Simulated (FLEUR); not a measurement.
FLEUR run on KF (I4mm, 2 atoms in the cell): self-consistent single point.

Level of theory: PBE, all-electron FLAPW (FLEUR), scalar-relativistic valence.

```xyz
2
Lattice="0.0000 2.6884 2.6884 2.6884 0.0000 2.6884 2.6884 2.6884 0.0000" Properties=species:S:1:pos:R:3 pbc="T T T"
K      0.0000     0.0000     0.0500
F      2.6884     2.6884     2.6884
```

Reference input (self-consistent single point, DFT, PBE, all-electron FLAPW (FLEUR), scalar-relativistic valence): Kmax = 3.8 1/bohr; GmaxXC = 11.4 1/bohr; xcFunctional = pbe; jspins = 1; l_soc = F; mode = hist; fermiSmearingEnergy = 0.00183747 Htr; mesh (inpgen div1-3) = 4 4 4; inpgen gamma flag = true; Gmax = 11.4 1/bohr; numbands = 0; maxIterBroyd = 15. This run's input differs from it in these lines:

```diff
@@ -14,3 +14,3 @@
 &comp jspins=1 /
-&kpt div1=4 div2=4 div3=4 gamma=t /
+&kpt div1=10 div2=10 div3=10 /
 &end /
```

Output (repeated stretches shortened):

```
 Iteration:     1   Distance:      13.27560114 me/bohr^3
 Iteration:     2   Distance:      11.24688703 me/bohr^3
 Iteration:     3   Distance:       4.26351779 me/bohr^3
 Iteration:     4   Distance:       7.07752663 me/bohr^3
 Iteration:     5   Distance:       2.71132930 me/bohr^3
   [... 10 lines left out ...]
 Iteration:    16   Distance:       0.00009933 me/bohr^3
 Iteration:    17   Distance:       0.00006985 me/bohr^3
 Iteration:    18   Distance:       0.00001433 me/bohr^3
 Iteration:    19   Distance:       0.00000250 me/bohr^3
 Reset of history
 Run finished successfully
 Stop message:
   Structural relaxation: new displacements generated

[file out, last iteration]
             iter=     20
[...]
          total density-effective poten   -1.1034217403E+03
          total charge density-energy d   -4.3910948204E+01
 Updated energy parameters for spin:           1
[...]
 fermi energy and band-weighting factors:

[...]
FERMIE:
          first approx. to ef    (T=0)  :  -0.034044 htr   (energy of the highest occ. eigenvalue)
          number of occ. states  (T=0)  :       2200
          first approx. to seigv (T=0)  :  -5.981732 htr
          sum of weights of occ. states :   8.000000
          sum of semicore charge        :   0.000000 e
FERHIS:  Fermi-Energy by histogram:
          bandgap                     :   0.232086 htr
   [... lines left out ...]
          charge neutrality (T=0)     :   0.000000    (zero if the highest occ. eigenvalue is "entirely" occupied)
 Direct bandgap for spin            1 :   0.23208630949217365       Htr
 ---->    free energy=                      -702.1286323037 htr
   [... lines left out ...]
      extrapolation for T->0
 ---->    total electron energy=            -702.1286323037 htr
 ***** TOTAL FORCES ON ATOMS *****
 TOTAL FORCE FOR ATOM TYPE=  1  X=  0.000   Y=  0.000   Z=  0.094
                       FX_TOT= 0.000000 FY_TOT= 0.000000 FZ_TOT=-0.001430
 TOTAL FORCE FOR ATOM TYPE=  2  X=  5.080   Y=  5.080   Z=  5.080
                       FX_TOT= 0.000000 FY_TOT= 0.000000 FZ_TOT= 0.001414
```

The run converged in 19 iterations. FLEUR gives forces in its relaxation mode, with a further iteration, so its stop message speaks of a relaxation. Against the reference run the free energy goes up by 1.7 meV/atom and the gap on the mesh goes from 6.236 to 6.315 eV.

The starting cell has typed, rounded lattice constants, without a prior relaxation at this level. Its lattice was rescaled by up to half a per cent. One atom was moved a little off its site on purpose. Values depend on the basis (sphere radii, cutoffs, local orbitals), which need not be converged. Another mesh or the band path of this cell gives a smaller gap, so this value is not converged in the mesh.

Cost on one core of a shared machine: roughly 7 min.
